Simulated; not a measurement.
# Si (diamond structure), cut as (100) film, 33 layers, 2x1 monofluoride, F-ended

Cell contents Si132F8 (140 atoms). The cell is periodic, with vacuum round the object.

Computed with PBE (plane waves to 420 eV, PAW).

k-points: Γ-centred 4×4×1 mesh; occupations: Fermi-Dirac, 0.020 eV; spin polarisation not allowed. Spin-orbit coupling is left out.

 The relaxation kept the symmetry of its start, so a lower minimum of less symmetry isn't excluded. The in-plane lattice is held at the bulk value.

```
Item                                                                                                                                                                                Value
--------------------------------------------------------------------------------------------------  -------------------------------------------------------------------------------------
electronic character                                                                                                                                                         not metallic
Kohn-Sham band gap                                                                                                                                                                0.65 eV
character of the gap on the mesh and a band path of the cell's zone                                                                                                                direct
k-point of the valence-band top (reciprocal lattice units)                                                                                                          (0.000, 0.000, 0.000)
k-point of the conduction-band bottom (reciprocal lattice units)                                                                                                    (0.000, 0.000, 0.000)
weight of the highest filled level on the outer atoms and the ending                                                                                                                 0.01
weight of the lowest empty level on the outer atoms and the ending                                                                                                                   0.09
electron mass at the zone centre                                                                    0.20 mₑ along the first reciprocal vector, 0.20 mₑ along the second reciprocal vector
excess energy per atom over the reference cells F2 and Si4 (static energies, no zero-point motion)                                                                         -0.191 eV/atom
excess energy per area of one face                                                                                                                                             -3.59 J/m²
change of bonding against the cut                                                                                                                                                    none
number of neighbours within 2.840 Å (ending not counted)                                                                                                   3 for 8 atoms, 4 for 124 atoms
mean Si-Si distance (least to greatest)                                                                                                                          2.370 Å (2.352 to 2.430)
cost of relaxation and final run                                                                                                                                     roughly 5 core-hours
```
